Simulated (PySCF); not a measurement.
Gas-phase reaction: N2 + 3 SiCl4 + 2 SiH3 → SiH2(NH2)2 + 4 SiCl3

Method: PySCF energies plus ideal-gas RRHO corrections (1 bar). † marks an energy on the PBE0/def2-TZVP geometry and frequencies; other levels use their own. MP2 freezes the core. 6-31G* has spherical d functions here. Open shells (unrestricted): SiH3 (multiplicity 2), SiCl3 (multiplicity 2); the rest are closed-shell singlets. B3LYP is the form with VWN-RPA correlation. SiH2(NH2)2: computed as isolated molecules; such fragments, hydroxides, amides, oligomers or adducts are transient or little studied in the gas. MP2 isn't extrapolated to the basis-set limit.

MP2/def2-TZVPP† gives ΔH°(298 K) = 170 kJ.

Problem. What do B3LYP/6-31G*, ωB97X-V/def2-TZVP†, r2SCAN/def2-TZVP† give?

Solution. B3LYP/6-31G*: 135 kJ; ωB97X-V/def2-TZVP†: 157 kJ; r2SCAN/def2-TZVP†: 84 kJ. For scale, ΔH°(298 K) is 170 kJ at this level, 156 kJ at ωB97M-V/def2-TZVP†, and runs from -66 to 253 kJ over the 20 levels computed.
